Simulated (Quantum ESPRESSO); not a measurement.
```
Ca3AsCl3
1.0
    5.81373     0.00000     0.00000
    0.00000     5.81373     0.00000
    0.00000     0.00000     5.64105
Ca As Cl
3 1 3
Direct
  0.50000   0.00000   0.00000
  0.00000   0.50000   0.00000
  0.00000   0.00000   0.50000
  0.00000   0.00000   0.00000
  0.50000   0.00000   0.50000
  0.00000   0.50000   0.50000
  0.50000   0.50000   0.00000
```
The cell was made here from a computed Materials Project entry: strained by -2 % along the cube axis and by +1 % across it, atoms relaxed (PBE without dispersion, pw.x of a modified build of Quantum ESPRESSO, symmetry kept). The parent is Ca3AsCl3 in Pm-3m; whether this form has been observed was not checked. Stability against distortions was not tested.

A lattice sum over point charges, one formal value an element (Ca +2, As -3, Cl -1), with no Sternheimer factor, costs far less than a self-consistent run. Taken along the main axis of each site's self-consistent tensor, it gives:

```csv
site,"V along that axis, point charges (a.u.)"
"Ca1 (atoms 1, 2)",-0.030
Ca2 (atom 3),-0.039
As (atom 4),0.005
"Cl1 (atoms 5, 6)",-0.034
Cl2 (atom 7),-0.032
```

### Question
How do the values of the PAW reconstruction of the field gradient on a scalar-relativistic PBE ground state (Quantum ESPRESSO, JTH datasets) compare?

### Answer
| site | Vzz, PAW (a.u.) | PAW over point charges |
|---|---|---|
| Ca1 | -0.454 | 15 |
| Ca2 | -0.636 | 16 |
| As | -0.252 | -55 |
| Cl1 | -0.588 | 17 |
| Cl2 | -0.634 | 20 |
Along that axis the sign differs on As.  Cores are frozen. Against all-electron runs on small test molecules, this scheme's |Vzz| missed by −8 % on As, −3 to −9 % on Cl. Ca had no test against all-electron runs.
